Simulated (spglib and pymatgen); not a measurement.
Space group R-3m, hexagonal axes (No. 166); a = b = 5.6281 Å, c = 11.8973 Å, α = β = 90.00°, γ = 120.00°

| atom | site | symmetry | x | y | z |
|---|---|---|---|---|---|
| Sm | 6c | 3m | 0.0000 | 0.0000 | 0.1288 |
| Ge | 3b | -3m | 0.0000 | 0.0000 | 0.5000 |
| Rh | 9e | .2/m | 0.0000 | 0.5000 | 0.0000 |

Question: How many optical modes are there at Γ, of which symmetry, and which show in IR and Raman spectra?

Answer: Point group -3m, 6 atoms in the primitive cell, 18 modes. Γ = A1g + Eg + A1u + 4A2u + 5Eu. Acoustic: A2u + Eu. IR active: 3A2u + 4Eu. Raman active: A1g + Eg. Silent: A1u. (Labels as in phonopy's character tables, standard setting.)

Structure: Materials Project mp-31402, relaxed with DFT. Worked out with spglib and pymatgen to 0.01 Å.
